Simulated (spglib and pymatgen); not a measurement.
# Al9Co2 structure problem

Space group P2₁/c (No. 14); a = 6.1413 Å, b = 6.2288 Å, c = 8.4557 Å, α = γ = 90.00°, β = 95.18°

```
atom  site  symmetry       x       y       z
----  ----  --------  ------  ------  ------
Al      2d        -1  0.5000  0.0000  0.5000
Al      4e         1  0.0933  0.0371  0.2333
Al      4e         1  0.5876  0.2113  0.2305
Al      4e         1  0.1093  0.6918  0.0029
Al      4e         1  0.2849  0.3864  0.4569
Co      4e         1  0.2361  0.3826  0.1668
```

### Question
Which lines does a powder of this crystal give with Cu Kα radiation (λ = 1.54184 Å)?

### Answer
Simulated powder pattern, Cu Kα, λ = 1.54184 Å (kinematic, ideal powder, no thermal factors, no anomalous dispersion; the 30 strongest lines at most, above 1 %, up to 2θ = 90°):

| 2θ (°) | d (Å) | I/Imax (%) | hkl |
|---|---|---|---|
| 17.71 | 5.008 | 57 | (011) |
| 20.35 | 4.364 | 82 | (110) |
| 22.33 | 3.981 | 66 | (-1 1 1) |
| 23.56 | 3.777 | 68 | (111) |
| 24.56 | 3.624 | 39 | (-1 0 2) |
| 25.54 | 3.488 | 51 | (012) |
| 26.77 | 3.331 | 32 | (102) |
| 29.20 | 3.058 | 30 | (200) |
| 30.61 | 2.921 | 35 | (021) |
| 35.20 | 2.550 | 22 | (211) |
| 37.64 | 2.390 | 24 | (-2 1 2) |
| 38.10 | 2.362 | 56 | (-1 2 2) |
| 39.62 | 2.275 | 81 | (122) |
| 40.66 | 2.219 | 95 | (212) |
| 42.10 | 2.146 | 48 | (-2 2 1) |
| 42.96 | 2.105 | 27 | (004) |
| 43.51 | 2.080 | 55 | (221) |
| 44.22 | 2.048 | 26 | (-1 0 4) |
| 44.24 | 2.047 | 97 | (-2 1 3) |
| 44.98 | 2.015 | 68 | (-1 2 3) |
| 45.48 | 1.994 | 42 | (014) |
| 46.17 | 1.966 | 85 | (130) |
| 46.89 | 1.938 | 100 | (310)+(104) |
| 46.97 | 1.934 | 75 | (123) |
| 47.16 | 1.927 | 76 | (-1 3 1) |
| 47.22 | 1.925 | 76 | (-3 1 1) |
| 48.21 | 1.888 | 22 | (213) |
| 67.50 | 1.388 | 31 | (240) |
| 68.35 | 1.372 | 33 | (-4 2 1)+(420) |
| 85.23 | 1.139 | 19 | (053) |

The structure is the DFT-relaxed one (GGA, GGA+U or r2SCAN) of Materials Project entry mp-16488. Worked out with spglib and pymatgen to 0.01 Å.
